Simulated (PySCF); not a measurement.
BCl₂H₃O₂Si. Atoms are numbered in the order given.

```xyz
9

Si    -0.4013    -0.5100     0.2856
Cl    -0.8171     1.1330     1.5334
Cl    -1.6097    -0.3881    -1.4020
B      1.5544    -0.2661    -0.1991
O      2.2095     0.8588     0.1851
O      2.1842    -1.2248    -0.9167
H     -0.8069    -1.7297     1.0278
H      1.6527     1.4619     0.7002
H      3.1060    -0.9964    -1.1125
```

The structure is a stationary point at B3LYP-D3(BJ)/def2-SVP. The structure was generated by enumeration, and PubChem lists no compound with its InChIKey, so it may never have been made. The values are those of a single conformer.

Method: PySCF with HF/pcSseg-1.

GIAO shieldings, no solvent; atoms listed in one row are averaged. δ = σ(ref) − σ: ²⁹Si against TMS (σ = 393.8 ppm); ³⁵Cl against HCl (σ = 958.2 ppm); ¹¹B against BF3 (σ = 102.7 ppm); ¹⁷O against H2O (σ = 333.0 ppm); ¹H against TMS (σ = 31.99 ppm), references at their B3LYP-D3(BJ)/def2-TZVP geometries, non-relativistic (without spin–orbit terms, shifts of atoms bonded to Cl or Br come out too high).

Computed chemical shifts:
```
nucleus  atoms  count  δ (ppm)
-------  -----  -----  -------
²⁹Si       Si1      1     10.5
³⁵Cl       Cl2      1     -3.6
³⁵Cl       Cl3      1    -12.7
¹¹B         B4      1     18.1
¹⁷O         O5      1    130.0
¹⁷O         O6      1    106.5
¹H          H8      1     6.01
¹H          H7      1     5.54
¹H          H9      1     4.92
```
